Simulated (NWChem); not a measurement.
```csv
,SMILES,formula,geometry optimised at
A,CB(F)OC#N,C2H3BFNO,PBE0/def2-SVP
B,N1C(C=NC=1)=C,C4H4N2,B3LYP/6-31G* (spherical d)
C,N#CCB(O)F,C2H3BFNO,PBE0/def2-SVP
D,FB1CN=CO1,C2H3BFNO,PBE0/def2-SVP
```

Task: Rank by dipole moment, lowest first, as NWChem gives it at LDA (Slater exchange, VWN5)/def2-TZVP. Flexible species stand in one conformer each, which need not be the lowest.

Result: D (0.20 D), C (1.97 D), B (2.58 D), A (4.71 D)
